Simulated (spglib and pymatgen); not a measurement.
```
CELL_PARAMETERS angstrom
     -3.21498     3.21498     4.52022
      3.21498    -3.21498     4.52022
      3.21498     3.21498    -4.52022
ATOMIC_POSITIONS crystal
  Ba 0.25000 0.75000 0.50000
  Yb 0.00000 0.00000 0.00000
  Fe 0.62182 0.40563 0.26123
  Fe 0.59437 0.85560 0.21619
  Fe 0.14440 0.36059 0.73877
  Fe 0.63941 0.37818 0.78381
  O  0.23175 0.73009 0.91736
  O  0.26991 0.18727 0.50166
  O  0.81273 0.31439 0.08264
  O  0.68561 0.76825 0.49834
  O  0.74544 0.74544 0.00000
  O  0.25456 0.25456 0.00000
  O  0.75000 0.25000 0.50000
```

### Question
Give the reciprocal lattice vectors (with 2π) and the volume of the Brillouin zone.

### Answer
rows in 1/Å:
```
0.0000  0.9772  0.6950
0.9772  0.0000  0.6950
0.9772  0.9772  0.0000
```

Zone volume 1.327 Å⁻³.

### Question
Reduce the Γ-centred 10×10×10 Monkhorst–Pack mesh by symmetry and time reversal: how many points are left?

### Answer
144 of 1000.

Coordinates from mp-1104863 of the Materials Project (computed, not measured). Worked out with spglib and pymatgen to 0.01 Å.
